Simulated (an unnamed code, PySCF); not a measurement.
Reaction (SMILES): CO[SiH2]OC [dimethoxysilane] → CO[SiH2] + C[O] (the O-Si bond at the site shown breaks; other sites are not compared here)
Structures are relaxed separately at B3LYP-D3(BJ)/def2-TZVP in the unnamed code, one conformer each, not searched for the lowest. Frequencies are from the unnamed code or PySCF.

Wanted: bond dissociation energy (enthalpy at 298 K, with B3LYP-D3(BJ) rigid-rotor harmonic-oscillator terms), in eV. Cores are frozen in the correlated levels unless marked. Open shells are spin-unrestricted. Spin-orbit coupling is left out. Non-relativistic. CBS(X,Y): correlation extrapolated as X^-3; Hartree-Fock from the larger set. The bracket is a focal-point correction in the basis named.

```json
[
 {"level": "revPBE-D3(BJ)/def2-TZVPD", "program": "unnamed code + dftd3", "bond dissociation energy (eV)": "4.51"},
 {"level": "r2SCANh-D4/def2-TZVPD", "program": "unnamed code + dftd4", "bond dissociation energy (eV)": "4.72"},
 {"level": "LC-wPBE-D4/def2-TZVPD", "program": "unnamed code + dftd4", "bond dissociation energy (eV)": "4.93"},
 {"level": "B2GP-PLYP/def2-TZVPD", "program": "unnamed code", "bond dissociation energy (eV)": "5.02"},
 {"level": "PBE-QIDH/def2-TZVPD", "program": "unnamed code", "bond dissociation energy (eV)": "5.03"},
 {"level": "SCS-MP2/6-31G*", "program": "unnamed code", "bond dissociation energy (eV)": "5.04"},
 {"level": "SCS-MP2/cc-pV(D+d)Z", "program": "unnamed code", "bond dissociation energy (eV)": "4.95"},
 {"level": "CCSD(T)/6-31G", "program": "unnamed code", "bond dissociation energy (eV)": "3.86"},
 {"level": "CCSD(T) with core electrons (1s frozen past Ne)/cc-pwCVTZ", "program": "unnamed code", "bond dissociation energy (eV)": "5.13"},
 {"level": "RI-MP2/CBS(cc-pV(T+d)Z,cc-pV(Q+d)Z)+[CCSD(T)-MP2]/cc-pV(T+d)Z", "program": "unnamed code", "bond dissociation energy (eV)": "5.23"}
]
```
